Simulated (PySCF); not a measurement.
C₄H₉AlClN, singlet, geometry from GFN2-xTB (such geometries of metal compounds can be far from the true shape), with bond 16-10 at 2.4 times its length; PySCF with CASSCF(4,6)/STO-3G.

The PySCF input:
```python
from pyscf import gto, scf, mcscf
import numpy

mol = gto.Mole()
mol.atom = '''
    Al   -0.254177   -0.356117   -0.011954
    Cl   -2.225208   -0.597226    0.411041
    C     0.690786   -1.889521   -0.841554
    C     1.820517   -1.889899   -1.543911
    H     0.172115   -2.849118   -0.748894
    H     2.228127   -2.786424   -1.994968
    H     2.397524   -0.992007   -1.703530
    N     0.553597    1.211411    0.360257
    C     1.994927    1.378155    0.341478
    C    -0.128451    2.456013    0.676445
    H     2.306117    2.085418   -0.436635
    H     2.357483    1.755472    1.305029
    H     2.461337    0.413230    0.150749
    H     0.186700    2.839216    1.654232
    H     0.086488    3.225691   -0.074571
    H    -2.711955    2.039611    0.732352
'''
mol.basis = 'sto-3g'
mol.charge = 0
mol.spin = 0
mol.verbose = 4
mol.build()

mf = scf.RHF(mol)
mf.kernel()
mc = mcscf.CASSCF(mf, 6, 4)
mc.fix_spin_(ss=0.0)
mc.kernel()
occ = numpy.linalg.eigvalsh(mc.fcisolver.make_rdm1(mc.ci, mc.ncas, mc.nelecas))[::-1]
ss = mc.fcisolver.spin_square(mc.ci, mc.ncas, mc.nelecas)[0]
print('natural occupations', occ.round(4), ' <S^2>', round(ss, 4))
```

Output, abridged:

```
PySCF version 2.14.0

[INPUT] verbose = 4
[INPUT] num. atoms = 16
[INPUT] num. electrons = 70
[INPUT] charge = 0
[INPUT] spin (= nelec alpha-beta = 2S) = 0
[INPUT] symmetry False subgroup None
[INPUT] Mole.unit = angstrom
[INPUT] Symbol           X                Y                Z      unit          X                Y                Z       unit  Magmom
[...]
nuclear repulsion = 406.197845872316
number of shells = 34
number of NR pGTOs = 156
number of NR cGTOs = 52
basis = sto-3g
ecp = {}

******** <class 'pyscf.scf.hf.RHF'> ********
method = RHF
initial guess = minao
damping factor = 0
level_shift factor = 0
DIIS = <class 'pyscf.scf.diis.CDIIS'>
diis_start_cycle = 1
diis_space = 8
diis_damp = 0
SCF conv_tol = 1e-09
SCF conv_tol_grad = None
SCF max_cycles = 50
direct_scf = True
direct_scf_tol = 1e-13
Set gradient conv threshold to 3.16228e-05
Initial guess from minao.
init E= -902.326856811491
[...]
cycle= 1 E= -901.80519463045  delta_E= 0.522  |g|= 0.502  |ddm|= 4.84
[...]
cycle= 2 E= -901.858034894093  delta_E= -0.0528  |g|= 0.422  |ddm|= 1.59
[...]
cycle= 3 E= -901.937558466331  delta_E= -0.0795  |g|= 0.109  |ddm|= 0.898
[...]
cycle= 4 E= -901.943277665309  delta_E= -0.00572  |g|= 0.0239  |ddm|= 0.216
[...]
cycle= 5 E= -901.943549382767  delta_E= -0.000272  |g|= 0.00544  |ddm|= 0.0529
[...]
cycle= 6 E= -901.943564331284  delta_E= -1.49e-05  |g|= 0.00122  |ddm|= 0.00994
[...]
cycle= 7 E= -901.943565675649  delta_E= -1.34e-06  |g|= 0.00068  |ddm|= 0.00314
[...]
cycle= 8 E= -901.943565918783  delta_E= -2.43e-07  |g|= 0.000149  |ddm|= 0.00155
[...]
cycle= 9 E= -901.943565937258  delta_E= -1.85e-08  |g|= 3.72e-05  |ddm|= 0.000439
[...]
cycle= 10 E= -901.943565938259  delta_E= -1e-09  |g|= 8.83e-06  |ddm|= 0.000101
[...]
cycle= 11 E= -901.943565938372  delta_E= -1.13e-10  |g|= 3.1e-06  |ddm|= 3.54e-05
[...]
Extra cycle  E= -901.943565938387  delta_E= -1.55e-11  |g|= 1.83e-06  |ddm|= 1.11e-05
converged SCF energy = -901.943565938387

******** <class 'pyscf.mcscf.mc1step.CASSCF'> ********
CAS (2e+2e, 6o), ncore = 33, nvir = 13
max_cycle_macro = 50
max_cycle_micro = 4
conv_tol = 1e-07
conv_tol_grad = None
orbital rotation max_stepsize = 0.02
orbital rotation threshold for CI restart = 0.01
augmented hessian ah_max_cycle = 30
augmented hessian ah_conv_tol = 1e-12
augmented hessian ah_linear dependence = 1e-14
augmented hessian ah_level shift = 1e-08
augmented hessian ah_start_tol = 2.5
augmented hessian ah_start_cycle = 3
augmented hessian ah_grad_trust_region = 3
kf_trust_region = 3
kf_interval = 4
ci_response_space = 4
ci_grad_trust_region = 3
with_dep4 0
natorb = False
canonicalization = True
sorting_mo_energy = False
ao2mo_level = 2
internal_rotation = False
******** <class 'pyscf.fci.addons.SpinPenaltyFCISolver'> ********
max. cycles = 50
conv_tol = 1e-08
davidson only = True
linear dependence = 1e-12
level shift = 0.001
max iter space = 12
nroots = 1
pspace_size = 400
spin = None
CASCI E = -902.114355114900  S^2 = 0.0000000
Set conv_tol_grad to 0.000316228
macro iter   1 ( 21 JK    4 micro), CASSCF E = -902.127158057173  dE = -1.28029423e-02  S^2 = 0.0000000
               |grad[o]|=0.0789  |grad[c]|=0.0226  |ddm|=0.0354  |maxRot[o]|= 0.18
macro iter   2 ( 21 JK    4 micro), CASSCF E = -902.128725511887  dE = -1.56745471e-03  S^2 = 0.0000000
               |grad[o]|=0.0164  |grad[c]|=0.0652  |ddm|= 0.03  |maxRot[o]|=0.128
macro iter   3 ( 21 JK    4 micro), CASSCF E = -902.129120503954  dE = -3.94992067e-04  S^2 = 0.0000000
               |grad[o]|=0.0101  |grad[c]|=0.019  |ddm|=0.012  |maxRot[o]|=0.0464
macro iter   4 ( 21 JK    4 micro), CASSCF E = -902.129350510345  dE = -2.30006391e-04  S^2 = 0.0000000
               |grad[o]|=0.00747  |grad[c]|=0.0191  |ddm|=0.0142  |maxRot[o]|=0.0401
macro iter   5 ( 21 JK    4 micro), CASSCF E = -902.129513784732  dE = -1.63274388e-04  S^2 = 0.0000000
               |grad[o]|=0.00616  |grad[c]|=0.0184  |ddm|=0.013  |maxRot[o]|=0.0358
[...]
macro iter  32 ( 21 JK    4 micro), CASSCF E = -902.137159545813  dE = -5.21549333e-05  S^2 = 0.0000000
               |grad[o]|=0.00743  |grad[c]|=0.018  |ddm|=0.00813  |maxRot[o]|= 0.01
macro iter  33 ( 21 JK    4 micro), CASSCF E = -902.137209530887  dE = -4.99850742e-05  S^2 = 0.0000000
               |grad[o]|=0.00739  |grad[c]|=0.0178  |ddm|=0.00801  |maxRot[o]|=0.011
macro iter  34 ( 21 JK    4 micro), CASSCF E = -902.137257641746  dE = -4.81108590e-05  S^2 = 0.0000000
               |grad[o]|=0.00734  |grad[c]|=0.0177  |ddm|=0.00789  |maxRot[o]|=0.0122
macro iter  35 ( 21 JK    4 micro), CASSCF E = -902.137304141722  dE = -4.64999758e-05  S^2 = 0.0000000
               |grad[o]|=0.0073  |grad[c]|=0.0175  |ddm|=0.00778  |maxRot[o]|=0.0135
macro iter  36 ( 21 JK    4 micro), CASSCF E = -902.137349260784  dE = -4.51190622e-05  S^2 = 0.0000000
               |grad[o]|=0.00727  |grad[c]|=0.0174  |ddm|=0.00767  |maxRot[o]|=0.0152
macro iter  37 ( 21 JK    4 micro), CASSCF E = -902.137393195344  dE = -4.39345599e-05  S^2 = 0.0000000
               |grad[o]|=0.00723  |grad[c]|=0.0174  |ddm|=0.00756  |maxRot[o]|=0.0172
macro iter  38 ( 21 JK    4 micro), CASSCF E = -902.137436110199  dE = -4.29148552e-05  S^2 = 0.0000000
               |grad[o]|=0.00719  |grad[c]|=0.0173  |ddm|=0.00745  |maxRot[o]|=0.0197
macro iter  39 ( 21 JK    4 micro), CASSCF E = -902.137478143421  dE = -4.20332218e-05  S^2 = 0.0000000
               |grad[o]|=0.00716  |grad[c]|=0.0172  |ddm|=0.00735  |maxRot[o]|=0.0229
macro iter  40 ( 21 JK    4 micro), CASSCF E = -902.137519420863  dE = -4.12774422e-05  S^2 = 0.0000000
               |grad[o]|=0.00713  |grad[c]|=0.0172  |ddm|=0.00725  |maxRot[o]|=0.027
macro iter  41 ( 21 JK    4 micro), CASSCF E = -902.137560128108  dE = -4.07072454e-05  S^2 = 0.0000000
               |grad[o]|=0.00709  |grad[c]|=0.0173  |ddm|=0.00715  |maxRot[o]|=0.0326
macro iter  42 ( 21 JK    4 micro), CASSCF E = -902.137600804339  dE = -4.06762309e-05  S^2 = 0.0000000
               |grad[o]|=0.00706  |grad[c]|=0.0174  |ddm|=0.00706  |maxRot[o]|=0.0403
macro iter  43 ( 21 JK    4 micro), CASSCF E = -902.137643331074  dE = -4.25267350e-05  S^2 = 0.0000000
               |grad[o]|=0.00703  |grad[c]|=0.0177  |ddm|=0.00696  |maxRot[o]|=0.0514
macro iter  44 ( 21 JK    4 micro), CASSCF E = -902.137694183975  dE = -5.08529005e-05  S^2 = 0.0000000
               |grad[o]|=0.007  |grad[c]|=0.0181  |ddm|=0.00687  |maxRot[o]|=0.0707
macro iter  45 ( 21 JK    4 micro), CASSCF E = -902.137793201118  dE = -9.90171428e-05  S^2 = 0.0000000
               |grad[o]|=0.00697  |grad[c]|=0.0189  |ddm|=0.00694  |maxRot[o]|=0.0942
macro iter  46 ( 21 JK    4 micro), CASSCF E = -902.138114976431  dE = -3.21775313e-04  S^2 = 0.0000000
               |grad[o]|=0.00694  |grad[c]|=0.0196  |ddm|=0.00685  |maxRot[o]|=0.122
macro iter  47 ( 21 JK    4 micro), CASSCF E = -902.138527302144  dE = -4.12325713e-04  S^2 = 0.0000000
               |grad[o]|=0.00687  |grad[c]|=0.0202  |ddm|=0.00681  |maxRot[o]|=0.136
macro iter  48 ( 21 JK    4 micro), CASSCF E = -902.138639588037  dE = -1.12285893e-04  S^2 = 0.0000000
               |grad[o]|=0.00676  |grad[c]|=0.0214  |ddm|=0.00755  |maxRot[o]|=0.0962
macro iter  49 ( 21 JK    4 micro), CASSCF E = -902.138719851139  dE = -8.02631025e-05  S^2 = 0.0000000
               |grad[o]|=0.00683  |grad[c]|=0.0217  |ddm|=0.00785  |maxRot[o]|=0.0678
macro iter  50 ( 21 JK    4 micro), CASSCF E = -902.138756833307  dE = -3.69821673e-05  S^2 = 0.0000000
               |grad[o]|=0.00691  |grad[c]|=0.0213  |ddm|=0.00779  |maxRot[o]|=0.0517
1-step CASSCF not converged,  50 macro (1046 JK 200 micro) steps
CASSCF canonicalization
Density matrix diagonal elements [1.98496848 1.30205817 0.6978472  0.00243094 0.00898315 0.00371205]
CASSCF energy = -902.138756833307
CASCI E = -902.138756833307  E(CI) = -4.39080399390787  S^2 = 0.0000000
natural occupations [1.9857e+00 1.3018e+00 6.9820e-01 1.3700e-02 5.0000e-04 0.0000e+00]  <S^2> 0.0
```

Convergence was not reached.
